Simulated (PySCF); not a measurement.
disilene (H₄Si₂), SMILES [SiH2]=[SiH2]. Atoms are numbered in the order given.

```xyz
6

Si    -1.0746    -0.0597     0.0000
Si     1.0746     0.0597     0.0000
H     -1.8298     0.2454    -1.2330
H     -1.8298     0.2454     1.2330
H      1.8298    -0.2454     1.2330
H      1.8298    -0.2454    -1.2330
```
Charge 0, spin multiplicity 1.

Geometry optimised at TPSSh-D3(BJ)/def2-TZVP.

Calculation: B3LYP/pcJ-1 run with PySCF.

Isotropic couplings with Fermi-contact, spin-dipole and both spin-orbit terms, one fixed conformer, no vibrational averaging. Isotopes: 1H, 29Si.

Computed spin–spin coupling constants:
```json
[
 {"pair": "Si1–Si2", "bonds apart": "1", "J (Hz)": "185.2"},
 {"pair": "Si1–H3", "bonds apart": "1", "J (Hz)": "-246.4"},
 {"pair": "Si1–H4", "bonds apart": "1", "J (Hz)": "-246.4"},
 {"pair": "Si2–H5", "bonds apart": "1", "J (Hz)": "-246.3"},
 {"pair": "Si2–H6", "bonds apart": "1", "J (Hz)": "-246.4"},
 {"pair": "Si1–H5", "bonds apart": "2", "J (Hz)": "-8.5"},
 {"pair": "Si1–H6", "bonds apart": "2", "J (Hz)": "-8.5"},
 {"pair": "Si2–H3", "bonds apart": "2", "J (Hz)": "-8.5"},
 {"pair": "Si2–H4", "bonds apart": "2", "J (Hz)": "-8.5"},
 {"pair": "H3–H4", "bonds apart": "2", "J (Hz)": "20.1"},
 {"pair": "H5–H6", "bonds apart": "2", "J (Hz)": "20.1"},
 {"pair": "H3–H5", "bonds apart": "3", "J (Hz)": "17.2"},
 {"pair": "H3–H6", "bonds apart": "3", "J (Hz)": "-2.2"},
 {"pair": "H4–H5", "bonds apart": "3", "J (Hz)": "-2.2"},
 {"pair": "H4–H6", "bonds apart": "3", "J (Hz)": "17.2"}
]
```
